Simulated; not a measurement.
## Zr2C(OH)2 MXene monolayer in a perpendicular field

Aim: how the Zr2C(OH)2 MXene monolayer screens a field along its normal, and what the field does to its bands. A positive field points along +c.

Program: an electronic-structure code. Level of theory: plane-wave DFT, PBE-D3(BJ), built-in PAW, in the first sound run; inputs show where later runs differ. Results are calculated unless marked as measured.

Most raw output is cut from this account.

## (1) Set-up

The cell holds 7 atoms: 2 H, 2 O, 2 Zr and 1 C. Its edges and angles: a = 3.289 Å, b = 3.289 Å, c = 24.913 Å, α = 90.0°, β = 90.0°, γ = 120.0°. Vacuum lies along c.

Structure file:

```cif
data_structure
_symmetry_space_group_name_H-M 'P 1'
_symmetry_Int_Tables_number 1
_cell_length_a 3.2890
_cell_length_b 3.2890
_cell_length_c 24.9129
_cell_angle_alpha 90.000
_cell_angle_beta 90.000
_cell_angle_gamma 120.000
_cell_volume 233.39
loop_
_atom_site_label
_atom_site_type_symbol
_atom_site_fract_x
_atom_site_fract_y
_atom_site_fract_z
_atom_site_occupancy
H1 H 0.33333 0.66667 0.36126 1
O2 O 0.33333 0.66667 0.40059 1
Zr3 Zr 0.66667 0.33333 0.44791 1
C4 C 0.00000 0.00000 0.50000 1
Zr5 Zr 0.33333 0.66667 0.55209 1
O6 O 0.66667 0.33333 0.59941 1
H7 H 0.66667 0.33333 0.63874 1
```

## (2) Relaxation

The starting cell is a guess, so the in-plane lattice and the atoms are relaxed first, with the slab cut off from its images along the normal. The program lengthens the vector along the normal by itself, so c and the volume that it reports differ from the typed ones.

The input, input.yaml:

```yaml
crystal:
  lattice:
    - [3.289, 0.0, 0.0]
    - [-1.6445, 2.848357553, 0.0]
    - [0.0, 0.0, 24.9129467956]
  atoms:
    - { symbol: H, position: [0.3333333333, 0.6666666667, 0.3612579465] }
    - { symbol: O, position: [0.3333333333, 0.6666666667, 0.4005949229] }
    - { symbol: Zr, position: [0.6666666667, 0.3333333333, 0.4479085399] }
    - { symbol: C, position: [0.0, 0.0, 0.5] }
    - { symbol: Zr, position: [0.3333333333, 0.6666666667, 0.5520914601] }
    - { symbol: O, position: [0.6666666667, 0.3333333333, 0.5994050771] }
    - { symbol: H, position: [0.6666666667, 0.3333333333, 0.6387420535] }
  periodic: [true, true, false]
kpoints:
  mp_grid: { grid: [12, 12, 1] }
hamiltonian:
  xc: pbe
  dispersion: d3bj
scf:
  occupations: { method: fermi_dirac, width: 0.05 }
  convergence: { dr2_threshold: 1.0e-09 }
relax:
  f_tol: 0.004
  max_steps: 90
  cell: {}
output:
  write_potential: true
  write_density: true
  volumetric_format: npy
```

On the command line:

```sh
$ dft run input.yaml --threads 4 --pin off --max-ram 6144MiB --backend cpu --events-out ev --progress --plain --runs-dir out
```

Run time: 37 s. Hardware: 4 threads of Arm Neoverse V1, shared host; peak memory 0.79 GiB; 2.4 min of CPU time.

Relaxation path:

```csv
step,energy less that of the first step (eV),largest force component (eV/Å),volume (Å³)
1,0.0000,2.6907,352.49
2,-0.2533,1.8026,350.69
3,-0.3580,0.1606,347.71
4,-0.3659,0.1351,352.58
5,-0.3668,0.0546,352.62
6,-0.3666,0.0019,353.02
7,-0.3667,0.0009,352.88
8*,-0.3669,0.0010,352.88
```

Relaxation steps marked * repeat the geometry before them on a plane-wave basis chosen anew for their cell, so energy and pressure can jump there.

The run keeps the 12 symmetry operations that it works with, so distortions that break them were not tested.

```csv
cell as run,before,after,change
a (Å),3.289,3.291,+0.1 %
b (Å),3.289,3.291,+0.1 %
```

The atoms that moved most (Å, along periodic axes as changes of fractional coordinates times the final cell, across vacuum about the mean position):

```csv
atom,dx,dy,dz,length
O6,0.000,0.000,0.126,0.126
O2,0.000,0.000,-0.126,0.126
H7,0.000,0.000,0.119,0.119
H1,0.000,0.000,-0.119,0.119
Zr5,0.000,0.000,-0.056,0.056
Zr3,0.000,0.000,0.056,0.056
```

The relaxed structure:

```cif
data_structure
_symmetry_space_group_name_H-M 'P 1'
_symmetry_Int_Tables_number 1
_cell_length_a 3.2908
_cell_length_b 3.2908
_cell_length_c 37.6259
_cell_angle_alpha 90.000
_cell_angle_beta 90.000
_cell_angle_gamma 120.000
_cell_volume 352.88
loop_
_atom_site_label
_atom_site_type_symbol
_atom_site_fract_x
_atom_site_fract_y
_atom_site_fract_z
_atom_site_occupancy
H1 H 0.33333 0.66667 0.23602 1
O2 O 0.33333 0.66667 0.26188 1
Zr3 Zr 0.66667 0.33333 0.29807 1
C4 C 0.00000 0.00000 0.33106 1
Zr5 Zr 0.33333 0.66667 0.36405 1
O6 O 0.66667 0.33333 0.40024 1
H7 H 0.66667 0.33333 0.42610 1
```

This step gave:

```
energy at zero smearing : -9791.4701 eV
```

The lattice constant a goes from 3.289 to 3.291 Å.

## (3) Single point, field 0

A sawtooth potential applies the field, turning back in the middle of the vacuum. With the dipole correction the typed value is the field outside the slab. The induced dipole is small, so the SCF threshold is tight.

The cell differs from the one that the last finished run ended in (c 37.626 → 25.152 Å).

The input, input.yaml:

```yaml
crystal:
  lattice:
    - [3.2908048008, 0.0, 0.0]
    - [-1.6454024004, 2.8499205564, 0.0]
    - [0.0, 0.0, 25.1516458357]
  atoms:
    - { symbol: H, position: [0.3333333333, 0.6666666667, 0.3578294661] }
    - { symbol: O, position: [0.3333333333, 0.6666666667, 0.3965101241] }
    - { symbol: Zr, position: [0.6666666667, 0.3333333333, 0.450649217] }
    - { symbol: C, position: [0.0, 0.0, 0.5] }
    - { symbol: Zr, position: [0.3333333333, 0.6666666667, 0.549350783] }
    - { symbol: O, position: [0.6666666667, 0.3333333333, 0.6034898759] }
    - { symbol: H, position: [0.6666666667, 0.3333333333, 0.6421705339] }
kpoints:
  mp_grid: { grid: [18, 18, 1] }
  band_path:
    path: [[0, 0, 0], [0.5, 0, 0], [0.33333333, 0.33333333, 0], [0, 0, 0]]
    npoints: 16
hamiltonian:
  xc: pbe
  dispersion: d3bj
scf:
  occupations: { method: fermi_dirac, width: 0.05 }
  convergence: { dr2_threshold: 1.0e-10 }
efield:
  axis: 3
  dipole_correction: true
  ramp_position: 0.97
  ramp_width: 0.06
  amplitude: 0
output:
  dos: { projected: true, e_range: [-6, 5] }
  bader: true
  write_potential: true
  write_density: true
  volumetric_format: npy
  elf: true
```

Elapsed: 37 s, on 4 threads; peak memory 0.67 GiB.

Numbers from this step:

```
energy at zero smearing   : -9791.4933 eV
work function, upper face : 2.063 eV
dipole along the normal   : -1.10e-7 e·Å
```

Running mean over a fixed 2.7 Å (it still follows the layers) of the planar mean; the ramp of the sawtooth is left out. The electron's electrostatic potential energy less the Fermi level by z:

z (Å), electron's electrostatic potential energy less the Fermi level (eV) and a bar from the least value:
```
      3.5        2.1 ##############################
      4.0        2.1 ##############################
      4.5        2.0 ##############################
      5.0        2.0 ##############################
      5.5        2.0 ##############################
      6.0        1.9 ##############################
      6.5        1.8 ##############################
      7.0        1.7 #############################
      7.5        1.3 ############################
      8.0        0.8 ###########################
      8.5       -0.1 #########################
      9.0       -1.6 ######################
      9.5       -3.3 ###################
     10.0       -6.4 ############
     10.5       -9.2 ######
     11.0      -10.6 ###
     11.5      -11.2 ##
     12.0      -11.6 #
     12.5      -12.1 
     13.0      -11.8 #
     13.5      -11.3 ##
     14.0      -10.8 ###
     14.5       -9.8 #####
     15.0       -7.4 ##########
     15.5       -4.2 #################
     16.0       -2.0 #####################
     16.5       -0.5 ########################
     17.0        0.6 ###########################
     17.5        1.1 ############################
     18.0        1.6 #############################
     18.5        1.8 #############################
     19.0        1.9 ##############################
     19.5        2.0 ##############################
     20.0        2.0 ##############################
     20.5        2.0 ##############################
     21.0        2.1 ##############################
     21.5        2.1 ##############################
     22.0        2.1 ##############################
```

The density of states has structure finer than the step of the table below, so its rows give means over 0.25 eV, whole bins alone (the curve runs from -6 to 1.99 eV). Peaks (eV: height): -5.590: 20.3, -4.100: 20.5, -3.330: 15.7, 0.310: 3.83.

Table of density of states by energy, zero at the Fermi level; means over each step:

energy (eV), density of states (states/eV a cell) and a bar:
```
    -5.75        7.7 #############################
    -5.50        7.9 ##############################
    -5.25        0.0 
    -5.00        0.0 
    -4.75        0.0 
    -4.50        0.2 #
    -4.25        1.9 #######
    -4.00        6.6 #########################
    -3.75        2.9 ###########
    -3.50        4.4 #################
    -3.25        4.2 ################
    -3.00        3.0 ############
    -2.75        0.9 ###
    -2.50        0.0 
    -2.25        0.1 
    -2.00        0.6 ##
    -1.75        0.7 ###
    -1.50        0.8 ###
    -1.25        0.9 ###
    -1.00        1.0 ####
    -0.75        1.3 #####
    -0.50        1.1 ####
    -0.25        0.9 ####
     0.00        1.6 ######
     0.25        2.6 ##########
     0.50        2.4 #########
     0.75        2.0 ########
     1.00        2.1 ########
     1.25        2.0 ########
     1.50        1.9 #######
     1.75        2.7 ##########
```

Projected DOS per atom over height of the atomic layer and energy from the Fermi level. Layers: H O Zr C Zr O H from below.

Ten even steps from '0' (0.00 states/eV) to '9' (2.93 states/eV), each cell a mean:
```
0020200
0010100
0010100
0010100
0020200
0010100
0010100
0010100
0010100
0010100
0000000
0000000
0000000
0014100
0038300
0025200
0138310
0000000
0000000
0000000
0910190
0810180
```
Columns: height of the atomic layer (Å) from 9 to 16.2 (not evenly spaced); rows upwards: energy from the Fermi level (eV) from -5.96 to 1.96.

Electronic bands along the path, in eV, zero at the Fermi level:

```csv
point,band 18,band 19,band 20,band 21,band 22,band 23,band 24,band 25
Γ,-4.58,-2.72,-2.72,-0.21,-0.07,0.23,0.28,0.28
halfway,-3.97,-3.79,-2.91,-1.25,0.70,0.80,1.41,1.53
M,-4.15,-3.32,-2.79,-2.24,2.11,3.09,3.28,3.34
halfway,-4.07,-3.59,-3.32,-0.98,1.98,2.36,2.51,3.27
K,-3.95,-3.95,-3.31,0.79,1.19,1.19,2.93,2.93
halfway,-3.99,-3.66,-3.34,-0.56,0.02,1.14,1.29,2.13
Γ,-4.58,-2.72,-2.72,-0.21,-0.07,0.23,0.28,0.28
```

Valence density in the ca plane at fractional y = 0.333, with atoms of Zr and O and H within 0.2 Å of it. It is the smooth field of the valence electrons, not physical close to the nuclei.

Values in e/Å³, 5 rows by 16 columns, each cell a mean:
```
0.0 0.0 0.2 1.7 1.1 0.2 0.2 1.4 0.5 0.0 0.0 0.0 0.0 0.0 0.0 0.0
0.0 0.0 0.2 3.2 2.3 0.2 0.3 4.7 2.0 0.1 0.0 0.0 0.0 0.0 0.0 0.0
0.0 0.0 0.2 1.8 1.2 0.2 0.2 1.5 0.6 0.0 0.0 0.0 0.0 0.0 0.0 0.0
0.0 0.1 0.3 0.2 0.4 0.4 0.5 0.2 0.1 0.0 0.0 0.0 0.0 0.0 0.0 0.0
0.0 0.1 0.3 0.2 0.4 0.5 0.5 0.1 0.0 0.0 0.0 0.0 0.0 0.0 0.0 0.0
```
Columns run along c (16.0 Å, from fractional 0.30 to 0.94 of the cell), rows up along a (3.3 Å). Atoms in or near the plane, at fractional coordinates: Zr at (0.45, 0.67), O at (0.60, 0.67), H at (0.64, 0.67).

ELF in the ca plane at fractional y = 0.333, with atoms of Zr and O and H within 0.2 Å of it. It is the smooth field of the valence electrons, not physical close to the nuclei.

Values, 5 rows by 16 columns, each cell a mean:
```
0.02 0.05 0.14 0.58 0.42 0.31 0.15 0.72 0.61 0.22 0.07 0.24 0.14 0.02 0.00 0.00
0.02 0.01 0.15 0.56 0.57 0.26 0.26 0.62 0.89 0.49 0.06 0.23 0.15 0.02 0.00 0.00
0.02 0.05 0.15 0.60 0.43 0.30 0.16 0.72 0.62 0.24 0.06 0.24 0.14 0.02 0.00 0.00
0.04 0.21 0.50 0.15 0.44 0.40 0.26 0.18 0.11 0.02 0.09 0.25 0.14 0.02 0.00 0.00
0.04 0.21 0.51 0.15 0.45 0.41 0.25 0.16 0.10 0.02 0.09 0.26 0.14 0.02 0.00 0.00
```
Columns run along c (16.0 Å, from fractional 0.30 to 0.94 of the cell), rows up along a (3.3 Å). Atoms in or near the plane, at fractional coordinates: Zr at (0.45, 0.67), O at (0.60, 0.67), H at (0.64, 0.67).

Electrostatic potential energy in the ca plane at fractional y = 0.333, with atoms of Zr and O and H within 0.2 Å of it. With pseudopotentials it is smooth inside the atoms' cores, unlike the true potential.

Values in eV, 5 rows by 16 columns, each cell a mean:
```
  5   5   5   5   4   4   4   0 -28 -19   1  -1 -10  -3   2   4
  5   5   5   5   4   4   4  -3 -44 -34   2   2 -38 -35   0   4
  5   5   5   5   4   4   4   0 -30 -20   1  -1 -11  -4   2   4
  5   5   5   5   4   4   4   3  -2   0  -2 -10   1   4   4   4
  5   5   5   5   4   4   4   3  -1   0  -2 -10   1   4   4   4
```
Columns run along c (16.0 Å, from fractional 0.11 to 0.74 of the cell; values clipped at the 3rd and 97th percentile), rows up along a (3.3 Å). Atoms in or near the plane, at fractional coordinates: Zr at (0.45, 0.67), O at (0.60, 0.67), H at (0.64, 0.67).

The work function of the upper face is 2.06 eV.

## (4) Atoms held, field 0.05 V/Å

Edit input.yaml of step 3 so:

```diff
@@ -29,6 +29,4 @@
   ramp_width: 0.06
-  amplitude: 0
+  amplitude: 0.05
 output:
-  dos: { projected: true, e_range: [-6, 5] }
-  bader: true
   write_potential: true
@@ -36,2 +34 @@
   volumetric_format: npy
-  elf: true
```

Elapsed: 26 s, on 4 threads; peak memory 0.64 GiB; 1.7 min of CPU time.

The dipole is 0.0354 e·Å.

## (5) Single point, field -0.05 V/Å

Edit input.yaml of step 4 so:

```diff
@@ -29,3 +29,3 @@
   ramp_width: 0.06
-  amplitude: 0.05
+  amplitude: -0.05
 output:
```

Run time: 28 s. Hardware: 4 threads; peak memory 0.64 GiB; 1.8 min of CPU time.

The dipole is -0.0354 e·Å.

## (6) Single point, field 0.1 V/Å

Edit input.yaml of step 5 so:

```diff
@@ -29,3 +29,3 @@
   ramp_width: 0.06
-  amplitude: -0.05
+  amplitude: 0.1
 output:
```

Elapsed: 30 s, on 4 threads; peak memory 0.64 GiB.

The dipole is 0.0708 e·Å.

## (7) Atoms held, field 0.2 V/Å

Edit input.yaml of step 6 so:

```diff
@@ -29,3 +29,3 @@
   ramp_width: 0.06
-  amplitude: 0.1
+  amplitude: 0.2
 output:
```

It took 28 s on 4 threads; peak memory 0.64 GiB; 1.8 min of CPU time.

The dipole is 0.142 e·Å.

## (8) Single point, field 0.3 V/Å

Edit input.yaml of step 7 so:

```diff
@@ -29,4 +29,6 @@
   ramp_width: 0.06
-  amplitude: 0.2
+  amplitude: 0.3
 output:
+  dos: { projected: true, e_range: [-6, 5] }
+  bader: true
   write_potential: true
@@ -34 +36,2 @@
   volumetric_format: npy
+  elf: true
```

The job ended after 50 s (4 threads; peak memory 0.66 GiB; 3.2 min of CPU time).

The dipole is 0.214 e·Å.

## (9) Response, atoms held

This step: plane-wave DFT, PBE-D3(BJ), built-in PAW; response to a field along the normal, atoms held.

The dipoles give the slope, and the difference of two potentials shows where the field is screened.

This step gave:

- equivalent conductor thickness p/(ε₀AE): 13.67 Å
- distance between the outer atoms: 7.152 Å

Table of dipole of the cell by applied field:

```csv
applied field (V/Å),dipole of the cell (e·Å)
-0.050,-0.0354
0.000,0
0.050,0.0354
0.100,0.0708
0.200,0.142
0.300,0.214
```

Local field over the applied field, running mean. From the potentials at -0.05 and 0.05 V/Å; running mean over 2.5 Å. The local field over applied field by z:

```csv
z (Å),local field over applied field
5,0.846
6,0.640
7,0.309
8,-0.0248
9,-0.174
10,-0.156
11,-0.0837
12,-0.0308
13,-0.0235
14,-0.0736
15,-0.145
16,-0.179
17,-0.0599
18,0.253
19,0.597
20,0.823
21,0.932
```

The induced electron density oscillates, so the rows of the table below give means over windows of 0.5 Å about each position, cut where the curve ends. Its maxima inside the range that stand out by 2 % of the span (Å: e/Å³ per V/Å): 7.41: 0.00242, 9.64: 1.9e-4, 10.48: 4.4e-4, 13.83: 0.00112, 15.09: 0.00112, 16.07: 0.00101. Its minima: 9.08: -0.00101, 10.06: -0.00111, 11.32: -0.00112, 14.67: -4.4e-4, 15.51: -1.9e-4, 17.75: -0.00242.

Electrons, planar mean, per unit field. Table of induced electron density by z; means over each step:

z (Å), induced electron density (e/Å³ per V/Å) and a bar from the least value:
```
      4.5    0.00043 ##################
      5.0    0.00069 ###################
      5.5    0.00104 ######################
      6.0    0.00151 ########################
      6.5    0.00199 ############################
      7.0    0.00233 ##############################
      7.5    0.00239 ##############################
      8.0    0.00203 ############################
      8.5    0.00085 ####################
      9.0   -0.00071 ##########
      9.5   -0.00029 #############
     10.0   -0.00065 ###########
     10.5    0.00024 #################
     11.0   -0.00052 ############
     11.5   -0.00079 ##########
     12.0   -0.00018 ##############
     12.5   -0.00002 ###############
     13.0    0.00013 ################
     13.5    0.00055 ##################
     14.0    0.00081 ####################
     14.5   -0.00019 ##############
     15.0    0.00050 ##################
     15.5    0.00021 ################
     16.0    0.00082 ####################
     16.5   -0.00031 #############
     17.0   -0.00179 ####
     17.5   -0.00233 
     18.0   -0.00238 
     18.5   -0.00211 ##
     19.0   -0.00166 #####
     19.5   -0.00117 ########
     20.0   -0.00078 ##########
     20.5   -0.00050 ############
     21.0   -0.00034 #############
```

By hand: between -0.05 and 0.05 V/Å the dipole changes by 0.07084 e·Å, a slope of 0.7084 e·Å²/V. A perfect conductor of thickness t has p = ε₀AEt, so t = 180.95 × 0.7084 / 9.379 = 13.67 Å (e/ε₀ = 180.95 V·Å, A in Å²).

The induced dipole is that of a conductor 13.67 Å thick.

(Continued in part 2 of 2.)

[Logs are printed without paths, hosts, clocks, repeated set-up lines and the standing remarks that a program may print on its own settings, such as how far it seeks lower states.]

[Hosts, paths, dates, database ids (printed as entryN), source tags and the programs' standing remarks are cut or masked in the printed files.]

[Maps of the electrostatic potential energy from the program leave out the sawtooth potential of an applied field or a dipole correction, so their vacuum need not be flat; planar profiles and work functions include it.]

[The density of states shown here was stored with 400 of the rows of the run's finer table, so its peaks can read low, often by over a quarter, or be missed, and its means over a window can be off by a tenth or more.]
